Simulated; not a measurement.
# AlPO3: complex band structure

Wanted: the relaxed cell of AlPO3, its band edges and its decay constants. It is built by putting Al for La, P for As in the LaAsO3 structure of space group P2_1/m, with the volume rescaled by atomic radii. The parent structure comes from the Materials Project.

Main program and level: unnamed code; PBE DFT, plane waves, PAW files, in the first sound run; inputs show where later runs differ.

This is a report of a sequence of runs, with most program output left out.

The structure was built from a prototype and need not be the compound's stable phase.

## (1) The starting structure

It takes space group P2_1/m (No. 11, monoclinic). The conventional cell has a = 3.817 Å, b = 4.583 Å, c = 5.357 Å, α = 90.00°, β = 105.54°, γ = 90.00°. Nearest to Al lie 7 O at 2.18 to 2.29 Å. Nearest to P lie 3 O at 1.52 to 1.53 Å. Nearest to O lie 1 P at 1.52 Å and 1 Al at 2.26 Å. O has 1 P at 1.53 Å and 3 Al at 2.18 to 2.29 Å nearest. It derives from LaAsO3. Al for La, P for As in the LaAsO3 structure of space group P2_1/m. Farther neighbours and most contacts between anions are not listed.

## (2) Relaxing the new crystal

The substituted atoms don't fit the parent's cell, so cell and atoms relax together. A small smearing keeps the run stable in case the gap closes on the way.

File input.yaml:

```yaml
crystal:
  lattice:
    - [3.8173806775, 0.0, 0.0]
    - [0.0, 4.5825555079, 0.0]
    - [-1.434776165, 0.0, 5.1608022154]
  atoms:
    - { symbol: Al, position: [0.3367816, 0.75, 0.70266725] }
    - { symbol: Al, position: [0.6632184, 0.25, 0.29733275] }
    - { symbol: P, position: [0.07799186, 0.75, 0.14537901] }
    - { symbol: P, position: [0.92200814, 0.25, 0.85462099] }
    - { symbol: O, position: [0.67092428, 0.75, 0.11959554] }
    - { symbol: O, position: [0.32907572, 0.25, 0.88040446] }
    - { symbol: O, position: [0.19272676, 0.50273411, 0.34188245] }
    - { symbol: O, position: [0.80727324, 0.00273411, 0.65811755] }
    - { symbol: O, position: [0.80727324, 0.49726589, 0.65811755] }
    - { symbol: O, position: [0.19272676, 0.99726589, 0.34188245] }
kpoints:
  mp_grid: { grid: [6, 6, 4] }
scf:
  occupations: { method: gaussian, width: 0.03 }
hamiltonian:
  xc: pbe
output:
  forces: true
  stress: true
relax:
  f_tol: 0.02
  max_steps: 60
  cell: {}
```

Command:

```
dft run input.yaml --threads 2 --pin off --max-ram 4096MiB --backend cpu --events-out ev --progress --plain --runs-dir out
```

It took 3.4 min on 2 threads of Arm Neoverse V2, shared host; peak memory 0.49 GiB.

Step by step (22 of 49):

| step | energy less that of the first step (eV) | largest force component (eV/Å) | pressure (GPa) | volume (Å³) |
| --- | --- | --- | --- | --- |
| 1 | 0.0000 | 3.6743 | 27.40 | 90.28 |
| 3 | -2.4680 | 1.6192 | 3.07 | 93.99 |
| 6 | -4.9787 | 0.7426 | -3.67 | 102.01 |
| 8 | -5.0864 | 0.3530 | 0.58 | 101.24 |
| 10 | -5.1122 | 0.0566 | -0.03 | 101.85 |
| 12 | -5.1134 | 0.0443 | 0.08 | 101.76 |
| 15 | -5.1141 | 0.0037 | 0.01 | 101.72 |
| 17* | -5.8387 | 0.0559 | 7.38 | 101.74 |
| 19 | -6.1887 | 0.3611 | 0.43 | 109.37 |
| 22 | -6.2767 | 0.7329 | 1.13 | 109.65 |
| 24 | -6.6842 | 1.6399 | 1.05 | 109.21 |
| 26 | -7.0386 | 1.0718 | -2.37 | 107.60 |
| 28 | -7.1296 | 0.5908 | 1.33 | 110.14 |
| 31 | -7.3046 | 0.1091 | 0.10 | 108.02 |
| 33 | -7.3056 | 0.0469 | -0.16 | 108.46 |
| 35 | -7.3082 | 0.0083 | 0.03 | 108.22 |
| 38 | -7.7027 | 0.1261 | -0.05 | 111.95 |
| 40 | -7.7099 | 0.0318 | 0.09 | 112.55 |
| 42 | -7.7096 | 0.0023 | 0.00 | 112.63 |
| 44 | -7.7386 | 0.0722 | -0.08 | 113.13 |
| 47* | -7.7408 | 0.0086 | 0.00 | 113.08 |
| 49* | -7.7408 | 0.0033 | -0.02 | 113.12 |

Relaxation steps marked * repeat the geometry before them on a plane-wave basis chosen anew for their cell, so energy and pressure can jump there. Other such steps can lie between the rows shown. Relaxation steps 28, 30 were tried and not accepted.

Forces are held to the 4 operations that the run works with; a distortion that breaks them can't arise in this run.

| cell as run | before | after | change |
| --- | --- | --- | --- |
| a (Å) | 3.817 | 4.739 | +24.1 % |
| b (Å) | 4.583 | 5.759 | +25.7 % |
| c (Å) | 5.357 | 4.296 | -19.8 % |
| β (°) | 105.54 | 74.78 | -29.1 % |
| volume (Å³/atom) | 9.03 | 11.31 | +25.3 % |

The atoms that moved most (Å, as changes of fractional coordinates times the final cell):

| atom | dx | dy | dz | length |
| --- | --- | --- | --- | --- |
| O5 | 0.995 | 0.000 | 0.601 | 1.162 |
| O6 | -0.995 | 0.000 | -0.601 | 1.162 |
| Al1 | 1.033 | 0.000 | -0.370 | 1.097 |
| Al2 | -1.033 | 0.000 | 0.370 | 1.097 |
| O9 | -0.628 | -0.268 | -0.148 | 0.698 |
| O8 | -0.628 | 0.268 | -0.148 | 0.698 |
| O7 | 0.628 | 0.268 | 0.148 | 0.698 |
| O10 | 0.628 | -0.268 | 0.148 | 0.698 |

Numbers from this step:

- free energy: -5998.3080 eV
- Fermi energy: 8.683 eV
- pressure: -0.01861 GPa

The largest force component on a free atom ends at 0.0033 eV/Å.

## (3) The bulk crystal and its band edges

The energy window and the wavevectors of the next steps follow from the band edges, so these are searched first, off the mesh as well.

File input.yaml:

```yaml
crystal:
  lattice:
    - [4.5682882144, 0.0, 1.2594743733]
    - [0.0, 5.758920869, 0.0]
    - [-0.0142959043, 0.0, 4.2957048182]
  atoms:
    - { symbol: Al, position: [0.5623292119, 0.75, 0.5504505996] }
    - { symbol: Al, position: [0.4376707881, 0.25, 0.4495494004] }
    - { symbol: P, position: [0.2267543163, 0.75, 0.1203248897] }
    - { symbol: P, position: [0.7732456837, 0.25, 0.8796751103] }
    - { symbol: O, position: [0.8888783835, 0.75, 0.1956363902] }
    - { symbol: O, position: [0.1111216165, 0.25, 0.8043636098] }
    - { symbol: O, position: [0.330121941, 0.549342147, 0.3359475772] }
    - { symbol: O, position: [0.669878059, 0.049342147, 0.6640524228] }
    - { symbol: O, position: [0.669878059, 0.450657853, 0.6640524228] }
    - { symbol: O, position: [0.330121941, 0.950657853, 0.3359475772] }
kpoints:
  mp_grid: { grid: [6, 6, 6] }
  band_path: { path: [VBM, CBM], npoints: 30 }
scf:
  occupations: { method: fixed }
hamiltonian:
  xc: pbe
output:
  eigenvalues: true
  write_potential: true
  write_density: true
  volumetric_format: npy
  elf: true
```

Elapsed: 24 s, on 2 threads; peak memory 0.5 GiB.

This step gave:

```
free energy         : -5998.3081 eV
Fermi energy        : 6.489 eV
gap on the k-mesh   : 4.387 eV
gap on path         : 4.387 eV, by band count; negative where bands overlap
direct gap on path  : 4.387 eV
edge places on path : 0, 0 1/A along the path
```

Levels at VBM (eV): -7.60, -7.27, -7.14, -6.35, -5.63, -4.95, -4.06, -3.93, -3.70, -2.95, -2.79, -2.77, -2.64, -2.29, -1.98, -1.68, 0.00, 4.39, 4.58, 5.86, 6.17, 6.35, 6.75.

ELF in the ac plane at fractional y = 0.250, with atoms of Al and P and O within 0.2 Å of it. It is the smooth field of the valence electrons, not physical close to the nuclei.

Values in units of 1e-1, 12 rows by 14 columns, each cell a mean:
```
7.6 8.2 8.5 7.5 3.0 0.4 0.6 3.2 5.6 4.7 2.0 0.7 3.6 6.7
7.1 5.2 6.9 8.2 5.2 1.0 0.5 1.5 2.8 2.0 0.2 0.1 3.5 8.0
7.4 4.9 5.8 8.1 6.4 1.9 0.7 1.2 2.0 2.7 1.9 1.0 3.5 7.6
7.2 7.6 7.9 8.5 7.1 2.6 0.8 1.3 1.6 2.0 2.7 2.6 3.1 5.3
4.4 6.5 7.7 8.0 6.1 1.7 0.4 1.2 1.6 1.4 1.5 1.7 1.7 2.1
1.3 2.9 4.3 4.6 2.0 0.2 0.1 0.4 1.3 1.4 1.0 0.8 0.7 0.6
0.2 0.5 1.0 1.1 0.4 0.2 0.3 0.1 0.6 1.2 0.9 0.6 0.3 0.2
0.1 0.1 0.3 0.6 0.5 0.2 0.2 0.7 2.3 2.7 1.5 0.6 0.2 0.1
0.1 0.1 0.2 0.4 0.7 0.9 1.7 5.3 7.9 7.7 5.9 3.0 0.9 0.2
0.5 0.4 0.2 0.2 0.5 1.2 3.6 8.1 9.5 9.7 9.4 7.4 3.1 0.7
2.4 3.1 2.1 0.6 0.2 0.8 3.5 8.4 9.7 9.9 9.8 8.7 4.7 1.7
5.7 7.1 6.8 3.8 0.7 0.3 2.0 6.9 9.2 9.7 9.5 7.4 4.9 3.8
```
Columns run along a (4.7 Å), rows up along c (4.3 Å). Atoms in or near the plane, at fractional coordinates: Al at (0.44, 0.45), P at (0.77, 0.88), O at (0.11, 0.80).

Valence density in the ac plane at fractional y = 0.250, with atoms of Al and P and O within 0.2 Å of it. It is the smooth field of the valence electrons, not physical close to the nuclei.

Values in e/Å³, 12 rows by 14 columns, each cell a mean:
```
1.9 2.5 1.6 0.5 0.1 0.1 0.1 0.2 0.5 0.6 0.3 0.3 0.7 1.1
3.8 6.1 5.0 1.6 0.4 0.1 0.1 0.2 0.4 0.5 0.2 0.2 0.7 1.6
3.1 6.0 5.9 2.5 0.6 0.2 0.1 0.2 0.4 0.6 0.5 0.4 0.6 1.2
1.2 2.6 3.1 1.7 0.6 0.2 0.1 0.2 0.3 0.5 0.5 0.5 0.4 0.6
0.3 0.6 0.8 0.7 0.4 0.2 0.1 0.2 0.3 0.3 0.3 0.3 0.2 0.2
0.1 0.1 0.2 0.2 0.2 0.1 0.1 0.1 0.2 0.2 0.2 0.1 0.1 0.1
0.0 0.0 0.1 0.1 0.1 0.1 0.1 0.1 0.1 0.1 0.1 0.1 0.0 0.0
0.0 0.0 0.0 0.1 0.1 0.1 0.1 0.1 0.1 0.1 0.1 0.1 0.0 0.0
0.0 0.0 0.0 0.0 0.1 0.1 0.1 0.2 0.2 0.2 0.2 0.1 0.0 0.0
0.0 0.0 0.0 0.0 0.0 0.1 0.1 0.3 0.4 0.4 0.3 0.2 0.1 0.0
0.1 0.1 0.1 0.0 0.0 0.1 0.1 0.3 0.5 0.7 0.7 0.5 0.2 0.1
0.5 0.4 0.3 0.1 0.1 0.0 0.1 0.2 0.6 0.9 0.9 0.7 0.5 0.4
```
Columns run along a (4.7 Å), rows up along c (4.3 Å). Atoms in or near the plane, at fractional coordinates: Al at (0.44, 0.45), P at (0.77, 0.88), O at (0.11, 0.80).

Electrostatic potential energy in the ac plane at fractional y = 0.250, with atoms of Al and P and O within 0.2 Å of it. With pseudopotentials it is smooth inside the atoms' cores, unlike the true potential.

Values in eV, 12 rows by 14 columns, each cell a mean:
```
-14 -18  -7   9  11  11   9   5 -10 -41 -54 -53 -38  -9
-33 -42 -34  -8   9  10   9   5  -6 -36 -54 -54 -49 -22
-27 -42 -40 -19   5   7   7   6   1 -15 -40 -48 -39 -15
 -3 -19 -23 -11   0  -1  -1   3   4   1  -8 -15 -12  -1
  8   7   3   0  -8 -10 -10  -7   1   5   5   4   4   6
 10   9   6  -2 -10  -4  -2  -9  -7   3   8   9   9   9
 11  10   7  -1 -10  -3   2  -4 -10   0   7  10  11  11
 11  10   8   3  -7 -10  -5  -8 -10   0   7  10  11  11
 11  11  10   7   2  -5  -9  -8  -4   3   8  10  11  11
 11  11  11  10   8   5   2   2   4   6   7   8  10  11
 11  11  12  11  10   9   8   6   4   1  -2   1   5   9
  8  10  11  11  11  10   9   6  -3 -21 -35 -28  -9   4
```
Columns run along a (4.7 Å; values clipped at the 3rd and 97th percentile), rows up along c (4.3 Å). Atoms in or near the plane, at fractional coordinates: Al at (0.44, 0.45), P at (0.77, 0.88), O at (0.11, 0.80).

The searched edges give 4.39 eV, as on the mesh.

## (4) Decaying states in the gap, plane (010), k-mesh 6×6×4

This step: PBE DFT, plane waves, PAW files; complex bands by layer matching along the plane's normal.

The same crystal is laid in a cell whose first two vectors span the (010) plane (indices of the standard conventional cell, whose axes can be ordered otherwise than in the bulk input). At fixed energy and wavevector in the plane the solver finds all kz, real and complex. A few wavevectors are listed, (0, 0), (-0.5, 0) and (0.5, 0) (two of them one point) in units of the plane's reciprocal vectors; the slowest state needn't be among them.

File input.yaml:

```yaml
crystal:
  lattice:
    - [4.295728606, 0.0, 0.0]
    - [1.244264434, 4.572454366, 0.0]
    - [0.0, 0.0, 5.758920869]
  atoms:
    - { symbol: Al, position: [0.5504505996, 0.5623292119, 0.75] }
    - { symbol: Al, position: [0.4495494004, 0.4376707881, 0.25] }
    - { symbol: P, position: [0.1203248897, 0.2267543163, 0.75] }
    - { symbol: P, position: [0.8796751103, 0.7732456837, 0.25] }
    - { symbol: O, position: [0.1956363902, 0.8888783835, 0.75] }
    - { symbol: O, position: [0.8043636098, 0.1111216165, 0.25] }
    - { symbol: O, position: [0.3359475772, 0.330121941, 0.549342147] }
    - { symbol: O, position: [0.6640524228, 0.669878059, 0.049342147] }
    - { symbol: O, position: [0.6640524228, 0.669878059, 0.450657853] }
    - { symbol: O, position: [0.3359475772, 0.330121941, 0.950657853] }
kpoints:
  mp_grid: { grid: [6, 6, 4] }
scf:
  occupations: { method: fixed }
hamiltonian:
  xc: pbe
output:
  eigenvalues: true
  transmission:
    leads: [[0, 0]]
    kpoints: [[0.0, 0.0], [-0.5, 0.0], [0.5, 0.0]]
    e_range: [-1.0, 5.39]
    de: 0.13
```

Run time: 23 s. Hardware: 2 threads; peak memory 0.58 GiB.

Numbers from this step:

```yaml
level_to_which_the_leads_are_filled: 2.193 eV from the Fermi level
decay_constant_at_the_filling_level_zone_centre: 0.4656 Å⁻¹
decay_constant_at_the_filling_level_slowest_listed_point: 0.449 Å⁻¹
```

K parallel (0, 0); values up to 1.5 1/Å, a degenerate pair printed once or twice; energies at which all values exceed this have no row. Im kz of the slowest decaying states against energy, zero at the highest filled level on the SCF mesh:

| energy (eV) | decay 1 (Å⁻¹) | decay 2 (Å⁻¹) | decay 3 (Å⁻¹) | decay 4 (Å⁻¹) |
| --- | --- | --- | --- | --- |
| -1.00 | 0.182 | 0.534 | 0.663 | 0.674 |
| -0.74 | 0.278 | 0.559 | 0.645 | 0.716 |
| -0.35 | 0.358 | 0.584 | 0.622 | 0.775 |
| -0.09 | 0.393 | 0.594 | 0.613 | 0.804 |
| 0.04 | 0.407 | 0.597 | 0.610 | 0.817 |
| 0.30 | 0.430 | 0.600 | 0.605 | 0.838 |
| 0.56 | 0.447 | 0.601 | 0.601 | 0.849 |
| 0.95 | 0.465 | 0.596 | 0.597 | 0.854 |
| 1.21 | 0.472 | 0.592 | 0.593 | 0.857 |
| 1.60 | 0.476 | 0.583 | 0.584 | 0.860 |
| 1.86 | 0.474 | 0.575 | 0.578 | 0.860 |
| 2.12 | 0.469 | 0.566 | 0.572 | 0.859 |
| 2.51 | 0.456 | 0.549 | 0.560 | 0.856 |
| 2.77 | 0.442 | 0.536 | 0.551 | 0.852 |
| 3.16 | 0.413 | 0.514 | 0.536 | 0.845 |
| 3.42 | 0.386 | 0.497 | 0.524 | 0.839 |
| 3.81 | 0.331 | 0.467 | 0.502 | 0.78 |
| 4.07 | 0.279 | 0.443 | 0.486 | 0.705 |
| 4.46 | 0.135 | 0.400 | 0.455 | 0.608 |
| 4.72 | 0.364 | 0.428 | 0.543 | 0.792 |
| 5.11 | 0.292 | 0.359 | 0.447 | 0.765 |
| 5.37 | 0.0682 | 0.106 | 0.218 | 0.261 |

K parallel (-0.5, 0); values up to 1.5 1/Å, a degenerate pair printed once or twice; energies at which all values exceed this have no row. The Im kz of the slowest decaying states by energy, zero at the highest filled level on the SCF mesh:

| energy (eV) | decay 1 (Å⁻¹) | decay 2 (Å⁻¹) | decay 3 (Å⁻¹) | decay 4 (Å⁻¹) |
| --- | --- | --- | --- | --- |
| -1.00 | 0.417 | 0.502 | 0.584 | 0.746 |
| -0.74 | 0.425 | 0.538 | 0.631 | 0.744 |
| -0.48 | 0.426 | 0.565 | 0.676 | 0.731 |
| -0.22 | 0.418 | 0.583 | 0.705 | 0.720 |
| 0.04 | 0.154 | 0.381 | 0.593 | 0.673 |
| 0.30 | 0.382 | 0.593 | 0.645 | 0.797 |
| 0.56 | 0.448 | 0.582 | 0.622 | 0.824 |
| 0.82 | 0.501 | 0.559 | 0.602 | 0.843 |
| 1.08 | 0.531 | 0.546 | 0.585 | 0.855 |
| 1.34 | 0.508 | 0.568 | 0.579 | 0.863 |
| 1.60 | 0.490 | 0.552 | 0.603 | 0.866 |
| 1.86 | 0.474 | 0.535 | 0.621 | 0.866 |
| 2.12 | 0.458 | 0.517 | 0.633 | 0.864 |
| 2.25 | 0.449 | 0.507 | 0.637 | 0.862 |
| 2.51 | 0.430 | 0.487 | 0.643 | 0.856 |
| 2.77 | 0.409 | 0.464 | 0.645 | 0.848 |
| 3.03 | 0.384 | 0.438 | 0.643 | 0.838 |
| 3.29 | 0.355 | 0.408 | 0.639 | 0.827 |
| 3.55 | 0.318 | 0.373 | 0.631 | 0.813 |
| 3.81 | 0.272 | 0.331 | 0.621 | 0.797 |
| 4.07 | 0.208 | 0.276 | 0.606 | 0.778 |
| 4.33 | 0.0913 | 0.199 | 0.587 | 0.758 |
| 4.59 | 0.563 | 0.736 | 0.737 | 0.839 |
| 4.85 | 0.530 | 0.710 | 0.715 | 0.825 |
| 5.11 | 0.486 | 0.681 | 0.691 | 0.809 |
| 5.37 | 0.418 | 0.652 | 0.664 | 0.792 |

K parallel (0.5, 0); values up to 1.5 1/Å, a degenerate pair printed once or twice; energies at which all values exceed this have no row. Table of Im kz of the slowest decaying states by energy, zero at the highest filled level on the SCF mesh:

| energy (eV) | decay 1 (Å⁻¹) | decay 2 (Å⁻¹) | decay 3 (Å⁻¹) | decay 4 (Å⁻¹) |
| --- | --- | --- | --- | --- |
| -1.00 | 0.417 | 0.502 | 0.584 | 0.746 |
| -0.74 | 0.425 | 0.538 | 0.631 | 0.744 |
| -0.35 | 0.424 | 0.575 | 0.698 | 0.720 |
| -0.09 | 0.407 | 0.589 | 0.689 | 0.742 |
| 0.04 | 0.154 | 0.381 | 0.593 | 0.673 |
| 0.30 | 0.382 | 0.593 | 0.645 | 0.797 |
| 0.56 | 0.448 | 0.582 | 0.622 | 0.824 |
| 0.95 | 0.525 | 0.544 | 0.593 | 0.850 |
| 1.21 | 0.518 | 0.564 | 0.577 | 0.860 |
| 1.60 | 0.490 | 0.552 | 0.603 | 0.866 |
| 1.86 | 0.474 | 0.535 | 0.621 | 0.866 |
| 2.12 | 0.458 | 0.517 | 0.633 | 0.864 |
| 2.51 | 0.430 | 0.487 | 0.643 | 0.856 |
| 2.77 | 0.409 | 0.464 | 0.645 | 0.848 |
| 3.16 | 0.370 | 0.424 | 0.642 | 0.833 |
| 3.42 | 0.338 | 0.392 | 0.636 | 0.820 |
| 3.81 | 0.272 | 0.331 | 0.621 | 0.797 |
| 4.07 | 0.208 | 0.276 | 0.606 | 0.778 |
| 4.46 | 0.140 | 0.576 | 0.747 | 0.748 |
| 4.72 | 0.548 | 0.723 | 0.726 | 0.832 |
| 5.11 | 0.486 | 0.681 | 0.691 | 0.809 |
| 5.37 | 0.418 | 0.652 | 0.664 | 0.792 |

At the listed wavevectors the last open channel is at -0.09 eV and the next at +4.46 eV on the grid. At +2.25 eV, the grid energy nearest the filling level (the middle of the gap on the SCF mesh), the slowest state at the listed wavevectors decays with κ = 0.449 Å⁻¹, its amplitude falling by e over 2.2 Å. Through 1 nm of this crystal that state's transmission falls by exp(−2 × 0.449 Å⁻¹ × 10 Å) = 1.3e-4.

## (5) Decay over the two-dimensional zone

The listed points could miss the slowest state, so one energy near mid-gap is solved on a mesh of 8×12.

input.yaml, as its differences from that of step 4:

```diff
@@ -24,6 +24,2 @@
   eigenvalues: true
-  transmission:
-    leads: [[0, 0]]
-    kpoints: [[0.0, 0.0], [-0.5, 0.0], [0.5, 0.0]]
-    e_range: [-1.0, 5.39]
-    de: 0.13
+  transmission: { leads: [[0, 0]], kmesh: [8, 12], e_range: [2.19, 2.2], de: 0.05 }
```

Elapsed: 37 s, on 2 threads; peak memory 0.58 GiB; 72 s of CPU time.

Numbers from this step:

* least decay constant on the mesh: 0.4401 Å⁻¹

Slowest decay constant (1/Å; 0 where a channel is open) over k1 and k2. At 2.1900 eV from the Fermi level.

Ten even steps from '_' (0.440) to '@' (0.609):
```
##==......::==##
++::....::--**##
--..__::--++##++
..____::--****::
____..--::====..
____::--..--::__
__..====::--..__
..::****--::____
--++##++--::__..
++##**--::....::
####==::......==
@@++--......--++
```
Columns: k1 (b1) from -0.5 to 0.375; rows upwards: k2 (b2) from -0.5 to 0.417.

The least value on the mesh is 0.440 Å⁻¹ at +2.19 eV. At that energy the listed points give about 0.453 Å⁻¹ by interpolation, so the mesh holds no clearly slower state.

(Part 1 of 2 ends here.)

[Logs are printed without paths, hosts, clocks, repeated set-up lines and the standing remarks that a program may print on its own settings, such as how far it seeks lower states.]

[Hosts, paths, dates, database ids (printed as entryN), source tags and the programs' standing remarks are cut or masked in the printed files.]
